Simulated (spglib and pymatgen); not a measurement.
BaGe$_{2}$ structure problem

The cell below is in an arbitrary setting: basis, origin, orientation and order of atoms are not standard.

```
BaGe2
1.0
    7.21044    -2.40348    -7.37660
    0.00000    -4.80696    14.75319
    2.40348    -2.40348    -7.37660
Ba Ge
4 8
Direct
  0.02865   0.19698   0.41540
  0.52865   0.69698   0.91540
  0.15365   0.82198   0.04040
  0.65365   0.32198   0.54040
  0.94510   0.61343   0.66607
  0.82010   0.98843   0.04107
  0.36221   0.03054   0.41474
  0.73721   0.90554   0.28974
  0.32010   0.48843   0.54107
  0.44510   0.11343   0.16607
  0.86221   0.53054   0.91474
  0.23721   0.40554   0.78974
```

Question: Reduce this cell to its standard setting and name the space group.

Answer: Tetragonal, point group 4/mmm, Pearson symbol tI12; the primitive cell holds 6 atoms. Sites, in one of the equivalent choices of origin:

Space group I4₁/amd, origin choice 1 (No. 141); a = b = 4.8070 Å, c = 14.7532 Å, α = β = γ = 90.00°

```
atom  site  symmetry       x       y       z
----  ----  --------  ------  ------  ------
Ba      4a      -4m2  0.0000  0.0000  0.0000
Ge      8e      2mm.  0.0000  0.0000  0.4171
```

Structure: Materials Project mp-2611, relaxed with DFT. By spglib and pymatgen, symprec 0.01 Å.
